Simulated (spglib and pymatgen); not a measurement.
```
CELL_PARAMETERS angstrom
      8.82339     0.00000     0.00000
     -4.41170     7.64128     0.00000
      0.00000     0.00000     4.08924
ATOMIC_POSITIONS crystal
  Nd 0.33333 0.66667 0.50000
  Nd 0.66667 0.33333 0.50000
  Nd 0.00000 0.00000 0.00000
  Ga 0.47464 0.00000 0.00000
  Ga 0.52536 0.52536 0.00000
  Ga 0.00000 0.47464 0.00000
  Ga 0.72725 0.00000 0.50000
  Ga 0.27275 0.27275 0.50000
  Ga 0.00000 0.72725 0.50000
  Ni 0.20272 0.37205 0.00000
  Ni 0.16933 0.79728 0.00000
  Ni 0.62795 0.83067 0.00000
  Ni 0.37205 0.20272 0.00000
  Ni 0.79728 0.16933 0.00000
  Ni 0.83067 0.62795 0.00000
  Ni 0.28815 0.00000 0.50000
  Ni 0.71185 0.71185 0.50000
  Ni 0.00000 0.28815 0.50000
```

Compute the reciprocal basis b1, b2, b3 (a_i·b_j = 2π δ_ij).

rows in 1/Å:
```
0.7121  0.4111  0.0000
0.0000  0.8223  0.0000
0.0000  0.0000  1.5365
```

Zone volume 0.8997 Å⁻³.

How many irreducible k-points remain of a Γ-centred 6×6×11 mesh, with time reversal?

42 of 396.

Which high-symmetry points and path would a band plot use?

This is not unique; one that fits is the path of Hinuma et al. (seekpath, lattice type hP2): Γ–M, M–K, K–Γ, Γ–A, A–L, L–H, H–A, L–M, H–K.

```tsv
point	k1	k2	k3
Γ	0.0000	0.0000	0.0000
M	0.5000	0.0000	0.0000
K	0.3333	0.3333	0.0000
A	0.0000	0.0000	0.5000
L	0.5000	0.0000	0.5000
H	0.3333	0.3333	0.5000
```

The structure is the DFT-relaxed one (GGA, GGA+U or r2SCAN) of Materials Project entry mp-1220258. Worked out with spglib and pymatgen to 0.01 Å.
